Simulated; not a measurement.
Consider CoRu3N, space group P4/mmm.

It takes space group P4/mmm (No. 123, tetragonal). Conventional cell: a = 3.971 Å, b = 3.971 Å, c = 3.891 Å, α = 90.00°, β = 90.00°, γ = 90.00°. Nearest to Ru lie 2 N at 1.99 Å. Ru has 2 N at 1.95 Å nearest. Nearest to Co lie 12 Ru at 2.78 to 2.81 Å. N has 6 Ru at 1.95 to 1.99 Å nearest. Relaxed from a cell built as: invented: Fe3RhN (Pm-3m) with Co for Rh, Ru for Fe. Farther neighbours and most contacts between anions are not listed.

```xyz
10
Lattice="3.9708 0.0000 0.0000 0.0000 7.9415 0.0000 0.0000 3.9708 3.8913" Properties=species:S:1:pos:R:3 pbc="T T T"
Ru    0.0000    1.9854    1.9457
Ru    0.0000    5.9561    1.9457
Ru    1.9854    1.9854    0.0000
Ru    1.9854    5.9561    0.0000
Ru    1.9854    7.9415    1.9457
Ru    1.9854    3.9708    1.9457
Co    0.0000    0.0000    0.0000
Co    0.0000    3.9708    0.0000
N     1.9854    1.9854    1.9457
N     1.9854    5.9561    1.9457
```

Computed with an electronic-structure code: PBE; plane-wave spin-polarised DFT, collinear, default PAW files, exchange couplings from one run's states. Run with cutoff 420 eV, 10×5×10 k-mesh, Fermi-Dirac occupations, smearing width 0.15 eV, search for lower states off, 10×5×10 mesh for the sums, bands up to c105, strain -0.02, strain kind uniaxial, strain axis conventional c, starting moments 0 0 0 0 0 0 1.9 -1.9 0 0 μB. Functional: PBE. Couplings at rigid moments, which can miss size and sign. The program's own search for lower states was off in the run that this rests on. The compound is invented; its stability against other structures was not tested.

In doubt: couplings from runs with rigid moments are approximate, which bears on exchange couplings and what follows from them.

**Question.** Give the J_ij at this level of theory.

The strongest coupling is negative, which favours opposed moments, and the two atoms that it joins are opposed in this run. The largest J_ij, -3.75 meV, joins Co and Co at 5.56 Å; values above a tenth of it reach out to 5.62 Å.

Table of the J_ij, nearest shells first. Convention: E = -sum over ordered pairs i != j of J_ij e_i.e_j, unit vectors, each pair twice; J > 0 favours parallel moments.

```csv
from,to,distance (Å),count,J_ij (meV)
Co7,Co,3.89,2,-3.59
Co7,Co,3.97,4,-3.53
Co7,Co,5.56,4,-3.75
Co7,Co,5.56,4,-3.22
Co7,Co,5.62,4,-3.54
Co7,Co,6.83,8,0.150
Co7,Co,7.78,2,0.00449
Co7,Co,7.94,2,0.0124
Co7,Co,7.94,2,0.214
Co7,Co,8.74,4,0.0308
Co7,Co,8.74,4,0.0481
Co7,Co,8.84,4,0.0230
Co7,Co,8.84,4,0.0410
Co7,Co,8.88,4,-0.0185
Co7,Co,8.88,4,0.0112
Co7,Co,9.60,8,-0.0508
Co7,Co,9.69,8,-0.0373
Co7,Co,9.69,8,-0.0322
Co7,Co,11.12,4,0.151
Co7,Co,11.12,4,0.160
Co7,Co,11.23,4,0.105
Co7,Co,11.67,2,-0.0195
Co7,Co,11.81,8,-0.0139
Co7,Co,11.81,8,0.00427
Co7,Co,11.89,8,-0.00924
```

Wall times in the study that this comes from, which may hold more runs than are used here (PBE, spin-polarised, CoRu3N, cutoff 420 eV), all on 2 threads of Arm Neoverse V2, shared host:

| run | atoms | k-mesh | runs | wall time |
| --- | --- | --- | --- | --- |
| cell relaxation | 5 | 6×6×6 | 1 | 9.1 s |
| cell relaxation | 5 | 10×10×10 | 1 | 32 s |
| SCF | 5 | 10×10×10 | 1 | 19 s |
| SCF | 10 | 10×5×10 | 1 | 58 s |
| SCF | 10 | 5×10×10 | 1 | 21 s |
| SCF | 10 | 10×10×5 | 1 | 48 s |
| SCF, exchange couplings and bands, from a saved state | 10 | 10×5×10 | 2 | 4 min each |
| SCF, exchange couplings and bands, from a saved state | 10 | 10×10×5 | 1 | 3.3 min |
| SCF and magnetic anisotropy, from a saved state | 10 | 10×5×10 | 1 | 11 min |
| SCF, exchange couplings and bands | 10 | 10×5×10 | 3 | 6.1 to 6.5 min each |

Each time is that of one step. Some steps read the files of earlier runs, which need not all be listed here.

[Logs and program files are shortened in this print: banners, set-up blocks, solver, clock and traceback lines can be left out without a mark of their own.]

[Logs are printed without paths, hosts, clocks, repeated set-up lines and the standing remarks that a program may print on its own settings, such as how far it seeks lower states.]

[Hosts, paths, dates, database ids (printed as entryN), source tags and the programs' standing remarks are cut or masked in the printed files.]

[Where a cell is said to come from a database of computed structures, the database is the Materials Project.]
